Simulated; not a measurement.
# 1T-CaClI monolayer in a perpendicular field, part 2 of 3

Aim: how the 1T-CaClI monolayer screens a field along its normal, and what the field does to its bands. A positive field points along +c.

Plane-wave DFT, PBE-D3(BJ), built-in PAW (the session's first sound run).

So far, gap on the k-mesh (eV): step 2 (relaxing the slab) 3.88.

## 3. Atoms held, field 0

A sawtooth potential applies the field, turning back in the middle of the vacuum. With the dipole correction the typed value is the field outside the slab. The induced dipole is small, so the SCF threshold is tight.

The cell differs from the one that the last finished run ended in (c 30.196 → 21.198 Å).

Contents of input.yaml:

```yaml
crystal:
  lattice:
    - [4.2544411465, 0.0, 0.0]
    - [-2.1272205733, 3.6844541118, 0.0]
    - [0.0, 0.0, 21.197513552]
  atoms:
    - { symbol: I, position: [0.6666666667, 0.3333333333, 0.4245780986] }
    - { symbol: Ca, position: [0.0, 0.0, 0.5139063483] }
    - { symbol: Cl, position: [0.3333333333, 0.6666666667, 0.5754219014] }
kpoints:
  mp_grid: { grid: [12, 12, 1] }
  band_path:
    path: [[0, 0, 0], [0.5, 0, 0], [0.33333333, 0.33333333, 0], [0, 0, 0]]
    npoints: 16
hamiltonian:
  xc: pbe
  dispersion: d3bj
scf:
  occupations: { method: fermi_dirac, width: 0.02585 }
  convergence: { dr2_threshold: 1.0e-10 }
efield:
  axis: 3
  dipole_correction: true
  ramp_position: 0.97
  ramp_width: 0.06
  amplitude: 0
output:
  dos: { projected: true, e_range: [-6, 5] }
  bader: true
  write_potential: true
  write_density: true
  volumetric_format: npy
  elf: true
```

Command:

```sh
$ dft run input.yaml --threads 2 --pin off --max-ram 3072MiB --backend cpu --events-out ev --progress --plain --runs-dir out
```

Numbers of over 12 decimals in the logs are rounded to 6 here.

Output:

```text
[...]
Crystal: 3 atoms, lattice volume = 332.277 Å³
Basis set: ecut = 420 eV, 6449 PW (Γ)
Bands: 21, of which v1, the nominal top of the filled ones, is band 17 counted from 1 (16 counted from 0)
Symmetry: 6 space group operations
[...]
k-points: 19 of 144 (time reversal used)
[...]
SCF iter   1: F=—  HF=-10415.821322 eV  |F-HF|=—  |Δ(HF+E_count)|=         —  Δρ=5.02e-4  dr2=3.54e-3  ethr=1.77e-3  p=0.047 e·Å  D=2.58e-2 V/Å  ΔV_dip=-0.55 eV  dr2_dipole=2.47e-5  V_vac-E_F(+/−)=4.12/4.66 eV  ⟨swp⟩=15.1  Hψ=3561  notcnv=0
efield: sawtooth ramp at fractional position 0.9700 (set: `efield.ramp_position`, or a place that a band, a saddle search or an elastic batch's reference lends), width 0.0600; the density the first Hamiltonian is built on has a dipole p = 0.047 e·Å; the dipole correction subtracts the counter field D = 2.58e-2 V/Å, which shifts the + side's vacuum level by -0.55 eV against the − side's; the planar-averaged density in the ramp window peaks in size at 6.6e-6 e/Å³
[...]
SCF iter   2: F=—  HF=-10415.825037 eV  |F-HF|=—  |Δ(HF+E_count)|=   3.72e-3  Δρ=6.12e-4  dr2=4.00e-3  ethr=1.04e-5  p=0.043 e·Å  D=2.33e-2 V/Å  ΔV_dip=-0.49 eV  dr2_dipole=1.60e-4  V_vac-E_F(+/−)=4.22/4.71 eV  ⟨swp⟩=2.9  Hψ=1013  notcnv=0
[...]
SCF iter  10: F=-10415.824186 eV  HF=-10415.824186 eV  |F-HF|=2.36e-11  |Δ(HF+E_count)|=  1.82e-12  Δρ=4.46e-8  dr2=4.06e-12  ethr=1.00e-12  p=0.037 e·Å  D=2.03e-2 V/Å  ΔV_dip=-0.43 eV  dr2_dipole=1.37e-15  V_vac-E_F(+/−)=4.25/4.68 eV  ⟨swp⟩=4.5  Hψ=1305  notcnv=0
SCF 1 converged in 10 iterations: F = -10415.824186 eV  dr2 = 4.06e-12
[...]
NSCF: frozen V_eff on 49 k-points
efield: sawtooth ramp at fractional position 0.9700 (kept from the solve that this one continues, or follows in the run), width 0.0600; the density the first Hamiltonian is built on has a dipole p = 0.037 e·Å; the dipole correction subtracts the counter field D = 2.03e-2 V/Å, which shifts the + side's vacuum level by -0.43 eV against the − side's; the planar-averaged density in the ramp window peaks in size at 5.0e-6 e/Å³
[...]
SCF converged after 10 iterations
Free energy (F): -10415.824186 eV
[...]
Internal energy: -10415.824186 eV  (E = F + TS)
E sigma→0 (E₀):  -10415.824186 eV
Fermi energy:    -1.341440 eV
Dipole field:    D = 0.020257 V/Å  (p = 0.037197 e·Å, saw-weighted, corrected)
Work function:   Φ+ = 4.2462 eV   Φ− = 4.6756 eV
Levels:          The Fermi level and band energies are counted from a zero that moves with the ramp; work functions are not
[...]
--- Band table (eV; the first three rows and the last of 19) ---
  k-point 0: bands = [... 13 lower, -5.7892, -4.3409, -3.2770, -3.2770, 1.1002, 1.3648, 1.3648, 1.5200]
  k-point 1: bands = [... 13 lower, -5.7917, -4.3157, -3.4703, -3.3210, 1.1777, 1.3435, 1.4395, 1.6240]
  k-point 2: bands = [... 13 lower, -5.7989, -4.2920, -3.9004, -3.4346, 1.0707, 1.5626, 1.6355, 1.7970]
  k-point 18: bands = [... 13 lower, -5.8015, -4.7489, -4.7330, -4.2426, 1.5104, 1.6770, 1.9653, 2.6032]
--- Bader charges: 3 sites ---
  site symbol  charge [e]  shift [e]
     0      I     -0.7075     0.0001
     1     Ca      1.5105     0.0002
     2     Cl     -0.8030     0.0001
  estimated error of the sums over rays = 3.2e-4 e
```

Wall time 52 s (2 threads of Arm Neoverse N1, shared host); peak memory 0.55 GiB.

Reading the cycles: dr2 is the Hartree energy of the density residual (eV), the measure of convergence; HF is the Harris–Foulkes estimate of the energy, which meets the free energy F at convergence.

Numbers from this step:

- dipole along the normal: 0.03720 e·Å
- gap along the path: 3.881 eV
- smallest direct gap along the path: 4.377 eV
- step between the vacuum levels: -0.4294 eV
- ionisation energy, upper face: 6.182 eV
- electron affinity, upper face: 2.301 eV
- ionisation energy, lower face: 6.611 eV
- gap, the smaller of path and mesh: 3.881 eV

Running mean over a fixed 2.5 Å (it still follows the layers) of the planar mean; the ramp of the sawtooth is left out. Electron's electrostatic potential energy less the Fermi level against z:

z (Å), electron's electrostatic potential energy less the Fermi level (eV) and a bar from the least value:
```
      3.0       4.68 ##############################
      3.5       4.68 ##############################
      4.0       4.68 ##############################
      4.5       4.68 ##############################
      5.0       4.67 ##############################
      5.5       4.67 ##############################
      6.0       4.64 ##############################
      6.5       4.51 ##############################
      7.0       3.95 ############################
      7.5       2.80 ########################
      8.0       1.58 #####################
      8.5       0.17 ################
      9.0      -1.08 #############
      9.5      -2.51 ########
     10.0      -3.73 #####
     10.5      -4.50 ##
     11.0      -5.07 #
     11.5      -5.25 
     12.0      -3.84 ####
     12.5      -1.64 ###########
     13.0       0.25 #################
     13.5       2.16 ######################
     14.0       3.64 ###########################
     14.5       4.13 ############################
     15.0       4.22 #############################
     15.5       4.24 #############################
     16.0       4.25 #############################
     16.5       4.25 #############################
     17.0       4.25 #############################
     17.5       4.25 #############################
     18.0       4.25 #############################
```

The density of states has structure finer than the step of the table below, so its rows give means over 0.25 eV, whole bins alone (the curve runs from -6 to 2.55 eV). Peaks (eV: height): -5.040: 11.3, -4.810: 8.76, -4.570: 20.9, -4.510: 33.6, -3.550: 9.37, -2.970: 7.3, -2.880: 17.0.

The density of states by energy, zero at the Fermi level of the run, which the smearing sets inside the gap; means over each step:

| energy (eV) | density of states (states/eV a cell) |
| --- | --- |
| -5.50 | 0 |
| -5.25 | 1.69 |
| -5.00 | 4.86 |
| -4.75 | 4.30 |
| -4.50 | 12.7 |
| -4.25 | 0 |
| -4.00 | 0 |
| -3.75 | 1.76 |
| -3.50 | 3.75 |
| -3.25 | 1.50 |
| -3.00 | 4.74 |
| -2.75 | 5.24 |
| -2.50 | 3.24 |
| -2.25 | 1.97 |
| -2.00 | 1.05 |
| -1.75 | 0 |
| -1.50 | 0 |
| -1.25 | 0 |
| -1.00 | 0 |
| -0.75 | 0 |
| -0.50 | 0 |
| -0.25 | 0 |
| 0.00 | 0 |
| 0.25 | 0 |
| 0.50 | 0 |
| 0.75 | 0 |
| 1.00 | 0 |
| 1.25 | 0 |
| 1.50 | 0 |
| 1.75 | 0 |
| 2.00 | 1.36 |
| 2.25 | 2.78 |

Projected DOS per atom over height of the atomic layer and energy from the Fermi level. Layers: I Ca Cl from below.

Ten even steps from '_' (0.0 states/eV) to '@' (9.0 states/eV), each cell a mean:
```
______
______
______
______
______
______
______
______
______
______
______
______
::____
==____
--____
::____
______
______
____@@
____--
______
______
```
Columns: height of the atomic layer (Å) from 9 to 12.2 (not evenly spaced); rows upwards: energy from the Fermi level (eV) from -5.96 to 2.5.

The electronic bands at the labelled points (eV, zero at the Fermi level of the run, which the smearing sets inside the gap):

| point | band 14 | band 15 | band 16 | band 17 | band 18 | band 19 | band 20 | band 21 |
| --- | --- | --- | --- | --- | --- | --- | --- | --- |
| Γ | -4.45 | -3.00 | -1.94 | -1.94 | 2.44 | 2.71 | 2.71 | 2.86 |
| halfway | -4.47 | -3.16 | -2.82 | -2.23 | 2.24 | 3.08 | 3.23 | 3.39 |
| M | -4.49 | -3.74 | -2.90 | -2.48 | 1.95 | 3.53 | 3.76 | 4.16 |
| halfway | -4.50 | -3.66 | -2.93 | -2.84 | 2.33 | 3.30 | 3.55 | 3.97 |
| K | -4.46 | -3.41 | -3.39 | -2.90 | 2.85 | 3.02 | 3.31 | 3.94 |
| halfway | -4.51 | -3.27 | -2.83 | -2.45 | 2.47 | 2.83 | 3.39 | 3.59 |
| Γ | -4.45 | -3.00 | -1.94 | -1.94 | 2.44 | 2.71 | 2.71 | 2.86 |

Valence density in the ca plane at fractional y = 0.000, with atoms of Ca within 0.2 Å of it. It is the smooth field of the valence electrons, not physical close to the nuclei.

Ten steps, logarithmic in the rise over the least value, from '0' (0.0 e/Å³) to '9' (6.3 e/Å³), each cell a mean:
```
00000000000000001258997410000000000000000000
00000000000000111136775210000000000000000000
00000000000001122222332111000000000000000000
00000000000012233221112222100000000000000000
00000000000012333321112232100000000000000000
00000000000012333321112332110000000000000000
00000000000012333321112222100000000000000000
00000000000011222221222211100000000000000000
00000000000001111124553210000000000000000000
00000000000000011147886310000000000000000000
00000000000000001258998410000000000000000000
```
Columns run along c (16.0 Å, from fractional 0.17 to 0.92 of the cell), rows up along a (4.3 Å). Atoms in or near the plane, at fractional coordinates: Ca at (0.51, 0.00).

ELF in the ca plane at fractional y = 0.000, with atoms of Ca within 0.2 Å of it. It is the smooth field of the valence electrons, not physical close to the nuclei.

Values, 6 rows by 16 columns, each cell a mean:
```
0.00 0.00 0.00 0.00 0.00 0.01 0.06 0.09 0.54 0.79 0.12 0.01 0.00 0.00 0.00 0.00
0.00 0.00 0.00 0.00 0.01 0.11 0.44 0.57 0.20 0.18 0.30 0.21 0.02 0.00 0.00 0.00
0.00 0.00 0.00 0.00 0.02 0.29 0.71 0.75 0.41 0.24 0.68 0.45 0.07 0.00 0.00 0.00
0.00 0.00 0.00 0.00 0.02 0.26 0.68 0.75 0.36 0.18 0.63 0.41 0.06 0.00 0.00 0.00
0.00 0.00 0.00 0.00 0.00 0.06 0.31 0.42 0.23 0.35 0.17 0.13 0.01 0.00 0.00 0.00
0.00 0.00 0.00 0.00 0.00 0.00 0.03 0.04 0.62 0.82 0.16 0.01 0.00 0.00 0.00 0.00
```
Columns run along c (16.0 Å, from fractional 0.09 to 0.85 of the cell), rows up along a (4.3 Å). Atoms in or near the plane, at fractional coordinates: Ca at (0.51, 0.00).

Electrostatic potential energy in the ca plane at fractional y = 0.000, with atoms of Ca within 0.2 Å of it. With pseudopotentials it is smooth inside the atoms' cores, unlike the true potential.

Values in eV, 6 rows by 16 columns, each cell a mean:
```
  3   3   3   3   3   3   3   0 -17 -24  -5   2   3   3   3   3
  3   3   3   3   3   3   2   0  -4  -7  -1   2   3   3   3   3
  3   3   3   3   3   3   0  -3   0   0   0   2   3   3   3   3
  3   3   3   3   3   3   1  -2   0  -1   0   2   3   3   3   3
  3   3   3   3   3   3   2   0  -8 -12  -2   2   3   3   3   3
  3   3   3   3   3   3   3   0 -19 -25  -6   2   3   3   3   3
```
Columns run along c (16.0 Å, from fractional 0.09 to 0.85 of the cell; values clipped at the 3rd and 97th percentile), rows up along a (4.3 Å). Atoms in or near the plane, at fractional coordinates: Ca at (0.51, 0.00).

The gap is 3.88 eV, with the valence edge 6.18 eV and the conduction edge 2.30 eV under the upper vacuum level. Spin-orbit coupling, left out in this run, matters for the bands of elements this heavy.

## 4. Atoms held, field 0.1 V/Å

Edit input.yaml of step 3 so:

```diff
@@ -25,6 +25,4 @@
   ramp_width: 0.06
-  amplitude: 0
+  amplitude: 0.1
 output:
-  dos: { projected: true, e_range: [-6, 5] }
-  bader: true
   write_potential: true
@@ -32,2 +30 @@
   volumetric_format: npy
-  elf: true
```

Output:

```text
[...]
Crystal: 3 atoms, lattice volume = 332.277 Å³
Basis set: ecut = 420 eV, 6449 PW (Γ)
Bands: 21, of which v1, the nominal top of the filled ones, is band 17 counted from 1 (16 counted from 0)
Symmetry: 6 space group operations
[...]
k-points: 19 of 144 (time reversal used)
[...]
--- Band table (eV; the first three rows and the last of 19) ---
  k-point 0: bands = [... 13 lower, -5.7697, -4.3780, -3.3240, -3.3240, 1.1243, 1.3506, 1.3506, 1.4936]
  k-point 1: bands = [... 13 lower, -5.7721, -4.3534, -3.5171, -3.3681, 1.1837, 1.3522, 1.4252, 1.6022]
  k-point 2: bands = [... 13 lower, -5.7788, -4.3337, -3.9450, -3.4821, 1.0572, 1.5844, 1.6211, 1.7978]
  k-point 18: bands = [... 13 lower, -5.7885, -4.7949, -4.7698, -4.2935, 1.4973, 1.6713, 1.9444, 2.5810]
[key lines of the parts left out:]
SCF converged after 11 iterations
Free energy (F): -10415.829821 eV
Fermi energy:    -1.371936 eV
Dipole field:    D = 0.041113 V/Å  (p = 0.075495 e·Å, saw-weighted, corrected)
```

It took 39 s on 2 threads; peak memory 0.52 GiB.

The dipole is 0.0755 e·Å, 0.0383 e·Å from its value without field, and the gap 3.914 eV.

## 5. Single point, field -0.1 V/Å

Edit input.yaml of step 4 so:

```diff
@@ -25,3 +25,3 @@
   ramp_width: 0.06
-  amplitude: 0.1
+  amplitude: -0.1
 output:
```

Output:

```text
[...]
Crystal: 3 atoms, lattice volume = 332.277 Å³
Basis set: ecut = 420 eV, 6449 PW (Γ)
Bands: 21, of which v1, the nominal top of the filled ones, is band 17 counted from 1 (16 counted from 0)
Symmetry: 6 space group operations
[...]
k-points: 19 of 144 (time reversal used)
[...]
--- Band table (eV; the first three rows and the last of 19) ---
  k-point 0: bands = [... 13 lower, -5.8095, -4.3037, -3.2308, -3.2308, 1.0629, 1.3783, 1.3783, 1.5424]
  k-point 1: bands = [... 13 lower, -5.8122, -4.2779, -3.4242, -3.2747, 1.1557, 1.3360, 1.4530, 1.6416]
  k-point 2: bands = [... 13 lower, -5.8198, -4.2505, -3.8564, -3.3880, 1.0821, 1.5225, 1.6492, 1.7985]
  k-point 18: bands = [... 13 lower, -5.8167, -4.7034, -4.6957, -4.1925, 1.5227, 1.6814, 1.9852, 2.6244]
[key lines of the parts left out:]
SCF converged after 11 iterations
Free energy (F): -10415.822381 eV
Fermi energy:    -1.311903 eV
Dipole field:    D = -0.000595 V/Å  (p = -0.001093 e·Å, saw-weighted, corrected)
```

Elapsed: 37 s, on 2 threads; peak memory 0.51 GiB; 56 s of CPU time.

The dipole is -0.00109 e·Å, -0.0383 e·Å from its value without field, and the gap 3.848 eV.

## 6. Atoms held, field 0.2 V/Å

Edit input.yaml of step 5 so:

```diff
@@ -25,3 +25,3 @@
   ramp_width: 0.06
-  amplitude: -0.1
+  amplitude: 0.2
 output:
```

Output:

```text
[...]
Crystal: 3 atoms, lattice volume = 332.277 Å³
Basis set: ecut = 420 eV, 6449 PW (Γ)
Bands: 21, of which v1, the nominal top of the filled ones, is band 17 counted from 1 (16 counted from 0)
Symmetry: 6 space group operations
[...]
k-points: 19 of 144 (time reversal used)
[...]
--- Band table (eV; the first three rows and the last of 19) ---
  k-point 0: bands = [... 13 lower, -5.7511, -4.4151, -3.3718, -3.3718, 1.1348, 1.3355, 1.3355, 1.4618]
  k-point 1: bands = [... 13 lower, -5.7533, -4.3911, -3.5648, -3.4161, 1.1782, 1.3571, 1.4102, 1.5744]
  k-point 2: bands = [... 13 lower, -5.7596, -4.3758, -3.9901, -3.5305, 1.0418, 1.5877, 1.6060, 1.8007]
  k-point 18: bands = [... 13 lower, -5.7780, -4.8413, -4.8059, -4.3453, 1.4833, 1.6643, 1.9223, 2.5576]
[key lines of the parts left out:]
SCF converged after 11 iterations
Free energy (F): -10415.839286 eV
Fermi energy:    -1.403389 eV
Dipole field:    D = 0.061980 V/Å  (p = 0.113812 e·Å, saw-weighted, corrected)
```

Wall time 43 s (2 threads); peak memory 0.51 GiB; 57 s of CPU time.

The dipole is 0.114 e·Å, 0.0766 e·Å from its value without field, and the gap 3.947 eV.

## 7. Single point, field -0.2 V/Å

Edit input.yaml of step 6 so:

```diff
@@ -25,3 +25,3 @@
   ramp_width: 0.06
-  amplitude: 0.2
+  amplitude: -0.2
 output:
```

Output:

```text
[...]
Crystal: 3 atoms, lattice volume = 332.277 Å³
Basis set: ecut = 420 eV, 6449 PW (Γ)
Bands: 21, of which v1, the nominal top of the filled ones, is band 17 counted from 1 (16 counted from 0)
Symmetry: 6 space group operations
[...]
k-points: 19 of 144 (time reversal used)
[...]
--- Band table (eV; the first three rows and the last of 19) ---
  k-point 0: bands = [... 13 lower, -5.8306, -4.2666, -3.1855, -3.1855, 1.0099, 1.3911, 1.3911, 1.5596]
  k-point 1: bands = [... 13 lower, -5.8335, -4.2403, -3.3790, -3.2293, 1.1121, 1.3318, 1.4658, 1.6538]
  k-point 2: bands = [... 13 lower, -5.8415, -4.2095, -3.8130, -3.3422, 1.0908, 1.4616, 1.6621, 1.7992]
  k-point 18: bands = [... 13 lower, -5.8339, -4.6584, -4.6581, -4.1433, 1.5341, 1.6844, 2.0040, 2.6444]
[key lines of the parts left out:]
SCF converged after 11 iterations
Free energy (F): -10415.824405 eV
Fermi energy:    -1.283329 eV
Dipole field:    D = -0.021450 V/Å  (p = -0.039388 e·Å, saw-weighted, corrected)
```

The job ended after 39 s (2 threads; peak memory 0.52 GiB; 57 s of CPU time).

The dipole is -0.0394 e·Å, -0.0766 e·Å from its value without field, and the gap 3.814 eV.

## 8. Atoms held, field 0.35 V/Å

Edit input.yaml of step 7 so:

```diff
@@ -25,4 +25,6 @@
   ramp_width: 0.06
-  amplitude: -0.2
+  amplitude: 0.35
 output:
+  dos: { projected: true, e_range: [-6, 5] }
+  bader: true
   write_potential: true
@@ -30 +32,2 @@
   volumetric_format: npy
+  elf: true
```

Output:

```text
[...]
Crystal: 3 atoms, lattice volume = 332.277 Å³
Basis set: ecut = 420 eV, 6449 PW (Γ)
Bands: 21, of which v1, the nominal top of the filled ones, is band 17 counted from 1 (16 counted from 0)
Symmetry: 6 space group operations
[...]
k-points: 19 of 144 (time reversal used)
[...]
k-point 2: bands = [... 13 lower, -5.7324, -4.4394, -4.0586, -3.6046, 1.0144, 1.5449, 1.5820, 1.7870]
  k-point 18: bands = [... 13 lower, -5.7673, -4.9115, -4.8582, -4.4244, 1.4605, 1.6514, 1.8870, 2.5203]
--- Bader charges: 3 sites ---
  site symbol  charge [e]  shift [e]
     0      I     -0.7204     0.0001
     1     Ca      1.5134     0.0002
     2     Cl     -0.7931     0.0001
  estimated error of the sums over rays = 2.9e-4 e
[key lines of the parts left out:]
SCF converged after 11 iterations
Free energy (F): -10415.860672 eV
Fermi energy:    -1.452359 eV
Dipole field:    D = 0.093313 V/Å  (p = 0.171349 e·Å, saw-weighted, corrected)
```

Wall time 41 s (2 threads); peak memory 0.54 GiB.

The dipole is 0.171 e·Å, 0.134 e·Å from its value without field, and the gap 3.995 eV.

(Part 2 of 3 ends here.)

[Logs are printed without paths, hosts, clocks, repeated set-up lines and the standing remarks that a program may print on its own settings, such as how far it seeks lower states.]

[Hosts, paths, dates, database ids (printed as entryN), source tags and the programs' standing remarks are cut or masked in the printed files.]

[Maps of the electrostatic potential energy from the program leave out the sawtooth potential of an applied field or a dipole correction, so their vacuum need not be flat; planar profiles and work functions include it.]

[The density of states shown here was stored with 400 of the rows of the run's finer table, so its peaks can read low, often by over a quarter, or be missed, and its means over a window can be off by a tenth or more.]
